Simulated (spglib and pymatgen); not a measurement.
## BaMgH₄: a form to analyse

```
BaMgH4
1.0
    2.09559    -6.87242     0.00000
    2.09559     6.87242     0.00000
    0.00000     0.00000     5.68795
Ba Mg H
2 2 8
Direct
  0.63721   0.36279   0.75000
  0.36279   0.63721   0.25000
  0.90405   0.09595   0.75000
  0.09595   0.90405   0.25000
  0.81128   0.18872   0.99085
  0.18872   0.81128   0.00915
  0.18872   0.81128   0.49085
  0.81128   0.18872   0.50915
  0.41602   0.58398   0.75000
  0.58398   0.41602   0.25000
  0.00000   0.00000   0.00000
  0.00000   0.00000   0.50000
```

Q: Give the reciprocal lattice vectors (with 2π) and the volume of the Brillouin zone.

A: rows in 1/Å:
```
 1.4991  -0.4571   0.0000
 1.4991   0.4571   0.0000
 0.0000   0.0000   1.1046
```

Zone volume 1.514 Å⁻³.

Q: How many irreducible k-points remain of a Γ-centred 8×8×6 mesh, with time reversal?

A: 84 of 384.

Structure: Materials Project mp-643718, relaxed with DFT. Analysis: spglib and pymatgen, 0.01 Å.
